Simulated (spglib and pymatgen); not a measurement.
Space group Fddd, origin choice 1 (No. 70); a = 6.036 Å, b = 9.406 Å, c = 10.650 Å, α = 90.00°, β = 90.00°, γ = 90.00°

| atom | site | symmetry | x | y | z |
|---|---|---|---|---|---|
| Sr | 8b | 222 | 0.5000 | 0.5000 | 0.5000 |
| B | 16f | .2. | 0.0000 | 0.1717 | 0.0000 |
| Rh | 16g | ..2 | 0.0000 | 0.0000 | 0.1307 |

Question: List all atoms of the conventional cell.

Answer: 40 atoms, in fractional coordinates:

```json
[
 {"atom": "Sr", "x": "0.0000", "y": "0.0000", "z": "0.5000"},
 {"atom": "Sr", "x": "0.0000", "y": "0.5000", "z": "0.0000"},
 {"atom": "Sr", "x": "0.2500", "y": "0.2500", "z": "0.7500"},
 {"atom": "Sr", "x": "0.2500", "y": "0.7500", "z": "0.2500"},
 {"atom": "Sr", "x": "0.5000", "y": "0.0000", "z": "0.0000"},
 {"atom": "Sr", "x": "0.5000", "y": "0.5000", "z": "0.5000"},
 {"atom": "Sr", "x": "0.7500", "y": "0.2500", "z": "0.2500"},
 {"atom": "Sr", "x": "0.7500", "y": "0.7500", "z": "0.7500"},
 {"atom": "B", "x": "0.0000", "y": "0.1717", "z": "0.0000"},
 {"atom": "B", "x": "0.0000", "y": "0.3283", "z": "0.5000"},
 {"atom": "B", "x": "0.0000", "y": "0.6717", "z": "0.5000"},
 {"atom": "B", "x": "0.0000", "y": "0.8283", "z": "0.0000"},
 {"atom": "B", "x": "0.2500", "y": "0.0783", "z": "0.2500"},
 {"atom": "B", "x": "0.2500", "y": "0.4217", "z": "0.2500"},
 {"atom": "B", "x": "0.2500", "y": "0.5783", "z": "0.7500"},
 {"atom": "B", "x": "0.2500", "y": "0.9217", "z": "0.7500"},
 {"atom": "B", "x": "0.5000", "y": "0.1717", "z": "0.5000"},
 {"atom": "B", "x": "0.5000", "y": "0.3283", "z": "0.0000"},
 {"atom": "B", "x": "0.5000", "y": "0.6717", "z": "0.0000"},
 {"atom": "B", "x": "0.5000", "y": "0.8283", "z": "0.5000"},
 {"atom": "B", "x": "0.7500", "y": "0.0783", "z": "0.7500"},
 {"atom": "B", "x": "0.7500", "y": "0.4217", "z": "0.7500"},
 {"atom": "B", "x": "0.7500", "y": "0.5783", "z": "0.2500"},
 {"atom": "B", "x": "0.7500", "y": "0.9217", "z": "0.2500"},
 {"atom": "Rh", "x": "0.0000", "y": "0.0000", "z": "0.1307"},
 {"atom": "Rh", "x": "0.0000", "y": "0.0000", "z": "0.8693"},
 {"atom": "Rh", "x": "0.0000", "y": "0.5000", "z": "0.3693"},
 {"atom": "Rh", "x": "0.0000", "y": "0.5000", "z": "0.6307"},
 {"atom": "Rh", "x": "0.2500", "y": "0.2500", "z": "0.1193"},
 {"atom": "Rh", "x": "0.2500", "y": "0.2500", "z": "0.3807"},
 {"atom": "Rh", "x": "0.2500", "y": "0.7500", "z": "0.6193"},
 {"atom": "Rh", "x": "0.2500", "y": "0.7500", "z": "0.8807"},
 {"atom": "Rh", "x": "0.5000", "y": "0.0000", "z": "0.3693"},
 {"atom": "Rh", "x": "0.5000", "y": "0.0000", "z": "0.6307"},
 {"atom": "Rh", "x": "0.5000", "y": "0.5000", "z": "0.1307"},
 {"atom": "Rh", "x": "0.5000", "y": "0.5000", "z": "0.8693"},
 {"atom": "Rh", "x": "0.7500", "y": "0.2500", "z": "0.6193"},
 {"atom": "Rh", "x": "0.7500", "y": "0.2500", "z": "0.8807"},
 {"atom": "Rh", "x": "0.7500", "y": "0.7500", "z": "0.1193"},
 {"atom": "Rh", "x": "0.7500", "y": "0.7500", "z": "0.3807"}
]
```

Structure: Materials Project mp-7348, relaxed with DFT. By spglib and pymatgen, symprec 0.01 Å.
